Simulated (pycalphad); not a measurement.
Effect of Mn content in Al-Mg-Mn

CALPHAD calculation (pycalphad, COST 507 light-alloy database (1999)), 1 atm. The data set is of 1999 and partly superseded. Phase fractions are per mole of atoms. Diffusion is slow at the low end, where real alloys seldom reach equilibrium.

```tsv
alloy	liquidus (K)	first solid	solidus (K)	phases at 350 K
Al-5.61Mg-7.28Mn (at.%)	1132	AL4MN	775	AL12MN 0.75, ALMG_BETA 0.14, AL6MN 0.11
Al-5.61Mg-10.93Mn (at.%)	1176	AL11MN4	741	AL6MN 0.66, AL12MN 0.20, ALMG_BETA 0.14
Al-5.61Mg-21.85Mn (at.%)	?	?	?	?
```

Q: What belongs in the gaps?

A: 
- Al-5.61Mg-21.85Mn (at.%), liquidus (K): 1277
- Al-5.61Mg-21.85Mn (at.%), first solid: AL8MN5_D810
- Al-5.61Mg-21.85Mn (at.%), solidus (K): 722
- Al-5.61Mg-21.85Mn (at.%), phases at 350 K: AL11MN4 0.68, AL6MN 0.27, HCP_A3 0.06

Database names, with the compositions (at.%) that they take in these runs: AL4MN: Al 80 Mn 20; AL6MN: Al 86 Mn 14; ALMG_BETA: Al 61 Mg 39; AL12MN: Al 92 Mn 8; AL8MN5_D810: Al 65 Mn 35; AL11MN4: Al 73 Mn 27. HCP_A3 is hcp.
